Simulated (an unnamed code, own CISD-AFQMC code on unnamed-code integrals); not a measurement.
HS, SMILES `[SH+]` (lower triplet) (charge 1, multiplicity 3). The linear singlet lies higher and needs more than one determinant, so no gap is given.

Z-matrix (Å, degrees):
```
S
H 1 1.3711
```
Charge +1, spin multiplicity 3.

Frozen-core energies in cc-pVTZ from the unnamed code at a geometry from B3LYP-D3(BJ)/def2-TZVP; the HF reference has <S^2> = 2.02 and the T1 diagnostic is 0.014.

| level | energy (Ha) | difference from CCSDTQ (mHa) |
|---|---|---|
| HF | -397.76787 | 145.62 |
| MP2 | -397.88317 | 30.31 |
| CCSD | -397.90815 | 5.34 |
| CCSD(T) | -397.91254 | 0.94 |
| CCSDT | -397.91336 | 0.12 |
| CCSDT(Q) | -397.91347 | 0.01 |
| phaseless AFQMC, CISD trial (own CISD-AFQMC code on the unnamed code integrals; ±0.16 mHa) | -397.91338 | 0.11 |
| CCSDTQ | -397.91348 | 0.00 |
